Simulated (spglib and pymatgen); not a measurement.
Film: HoAl3, Pm-3m (No. 221), a = b = c = 4.2149 Å, α = β = γ = 90.00°.

Substrate: GaAs, F-43m (No. 216), a = b = c = 5.7502 Å, α = β = γ = 90.00°; face (111).

### Question
Find a small coincidence cell for low-index faces of HoAl3 on GaAs (111), and its misfit.

### Answer
Several could match; the one computed here: lattice matching after Zur and McGill, cells up to 250 Å², about 3 % in length and 1 % in angle, strain as put on the film; geometry alone, chemistry at the interface ignored.

```
film face  film meshes  substrate meshes  area (Å²)  side 1 (Å)  side 2 (Å)  angle (°)  strain 1 (%)  strain 2 (%)
---------  -----------  ----------------  ---------  ----------  ----------  ---------  ------------  ------------
(001)               12                15      214.8       12.20       18.63       70.9          +2.3          -1.2
(110)             none                 –          –           –           –          –             –             –
(111)                4                 9      128.9       12.20       12.20       60.0          +2.3          +2.3
(211)             none                 –          –           –           –          –             –             –
```

GaAs: The structure is the DFT-relaxed one (GGA, GGA+U or r2SCAN) of Materials Project entry mp-2534.

The structure is the DFT-relaxed one (GGA, GGA+U or r2SCAN) of Materials Project entry mp-1877. (spglib and pymatgen; tolerance 0.01 Å.)
